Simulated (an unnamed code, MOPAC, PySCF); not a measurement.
System: C₄H₁₀N, net charge 0, doublet state. SMILES: [NH]CC(C)C
Geometry: optimised at B3LYP-D3(BJ)/def2-TZVP (unnamed code).

Unscaled harmonic wavenumbers (cm⁻¹) in rising order, each level at the stationary point that it reaches from this structure (no distance between atoms moves by over 0.3 Å); the order of modes can differ between levels, and a negative number is imaginary. B3LYP-D3(BJ)/def2-TZVP (PySCF, at the structure above): 129, 225, 245, 261, 306, 353, 412, 495, 794, 830, 933, 939, 972, 1053, 1072, 1101, 1193, 1227, 1247, 1340, 1369, 1400, 1404, 1414, 1435, 1490, 1493, 1504, 1513, 2910, 2927, 3013, 3018, 3024, 3075, 3082, 3092, 3107, 3383.

PM3 (MOPAC): 83, 180, 196, 225, 292, 387, 439, 514, 805, 896, 958, 974, 978, 1032, 1074, 1121, 1135, 1159, 1209, 1268, 1309, 1349, 1382, 1404, 1407, 1409, 1411, 1416, 1418, 2882, 2898, 2964, 3075, 3078, 3082, 3085, 3178, 3179, 3475. Zero-point energy 83.4 against 84.0 kcal/mol; where all levels lie over 400 cm⁻¹, the wavenumbers are on average 0.994 times those of B3LYP-D3(BJ)/def2-TZVP.

HF/3-21G (unnamed code): 148, 253, 278, 279, 309, 382, 450, 513, 841, 925, 974, 1031, 1039, 1059, 1180, 1200, 1306, 1333, 1385, 1468, 1505, 1537, 1562, 1582, 1627, 1663, 1665, 1675, 1685, 3154, 3184, 3186, 3190, 3219, 3238, 3247, 3256, 3285, 3453. Zero-point energy 90.4 against 84.0 kcal/mol; where all levels lie over 400 cm⁻¹, the wavenumbers are on average 1.082 times those of B3LYP-D3(BJ)/def2-TZVP.

HF/6-31G* (unnamed code): 140, 241, 266, 281, 325, 379, 445, 522, 856, 924, 1007, 1017, 1048, 1138, 1192, 1195, 1302, 1346, 1373, 1468, 1503, 1556, 1568, 1579, 1606, 1636, 1640, 1649, 1659, 3142, 3169, 3189, 3196, 3201, 3246, 3254, 3263, 3288, 3652. Zero-point energy 90.7 against 84.0 kcal/mol; where all levels lie over 400 cm⁻¹, the wavenumbers are on average 1.086 times those of B3LYP-D3(BJ)/def2-TZVP.
